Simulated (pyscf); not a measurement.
## H₃C–N•–CH₃, doublet

Gas-phase minimum from PySCF at ωB97X-D3(BJ)/def2-SVP, one conformer. H₃C–N•–CH₃ lies 10.2 kcal/mol over its isomer H₃C–CH•–NH₂ (electronic energy, ωB97M-D3(BJ)/def2-TZVP). 

```xyz
9

C     -1.9364    -1.0558    -1.5512
N     -1.2030    -0.9564    -0.3233
C      0.1048    -0.4035    -0.5207
H     -1.4080    -1.6996    -2.2853
H     -2.9392    -1.4752    -1.3783
H     -2.0485    -0.0639    -2.0375
H      0.7022    -1.0207    -1.2242
H      0.0515     0.6101    -0.9708
H      0.6510    -0.3337     0.4323
```
Charge 0, spin multiplicity 2.

Bonds (Å): C1–N2 1.434, C1–H4 1.110, C1–H5 1.101, C1–H6 1.110, N2–C3 1.434, C3–H7 1.110, C3–H8 1.110, C3–H9 1.101. Angles (°): N2–C1–H4 111.3, N2–C1–H5 111.0, N2–C1–H6 111.4, H4–C1–H5 108.4, H4–C1–H6 106.0, H5–C1–H6 108.5, C1–N2–C3 112.1, N2–C3–H7 111.3, N2–C3–H8 111.4, N2–C3–H9 111.0, H7–C3–H8 106.0, H7–C3–H9 108.5, H8–C3–H9 108.5.

Properties at ωB97X-D3(BJ)/def2-SVP:

```
Property                                                                                                                                                                                                                                    Result
---------------------------------------------------------------------------------------------------------------------  ---------------------------------------------------------------------------------------------------------------------------
Harmonic wavenumbers, unscaled                                                                                         81, 137, 437, 927, 965, 1014, 1042, 1209, 1264, 1386, 1406, 1454, 1460, 1479, 1479, 2981, 2990, 3048, 3053, 3150, 3151 cm⁻¹
Zero-point energy                                                                                                                                                                                                                    48.8 kcal/mol
Rotational symmetry number                                                                                                                                                                                                                       2
Entropy of this conformer at 298 K and 1 atm, rigid rotor and harmonic oscillator, modes under 100 cm⁻¹ raised to 100                                                                                                              280.5 J/(mol K)
Dipole moment                                                                                                                                                                                                                               1.81 D
Spin expectation value S2                                                                                                                                                                                                                    0.754
```

Single-point totals, which compare only within one level (frozen core for MP2 and CC):

| level | total energy (hartree) |
|---|---|
| ωB97X-D3(BJ)/def2-TZVP | -134.61933 |
| PBE/def2-TZVP | -134.37372 |
| r²SCAN/def2-TZVP | -134.47441 |
| B3LYP-D3(BJ)/def2-TZVP | -134.57160 |
| PBE0-D3(BJ)/def2-TZVP | -134.39543 |
| M06-2X/def2-TZVP | -134.48224 |
| ωB97M-D3(BJ)/def2-TZVP | -134.58472 |
| UHF/def2-TZVPP | -133.68062 |
| MP2/def2-TZVPP | -134.20755 |
| CCSD/def2-TZVPP | -134.24864 |
| CCSD(T)/def2-TZVPP | -134.26949 |

Soft torsions are taken as harmonic, which can shift the entropy by several J/(mol K). The CCSD(T) − MP2 part came from the unnamed code, without density fitting, on the same reference.
